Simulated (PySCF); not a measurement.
A series of substituents X on one scaffold: allenyl-X. Gas-phase values, no solvent. One relaxed conformer stands for each flexible species; it need not be the lowest. Strings in code marks are SMILES.

Excitations are Tamm–Dancoff values on a coarser integration grid. The basis has no diffuse functions, so Rydberg states are missing or too high.

A: X = boryl (`BC=C=C`)
B: X = iodo (`C=C=CI`)
C: X = amino (`C=C=CN`)
D: X = hydroxymethyl
E: X = hydroxy
F: X = ethynyl

Put the candidates in order of HOMO–LUMO gap, lowest first, for PBE-D3(BJ)/def2-TZVP // PBE0-D3(BJ)/def2-TZVP in PySCF.

B (3.55 eV), A (3.81 eV), C (3.98 eV), E (4.08 eV), F (4.30 eV), D (5.27 eV)
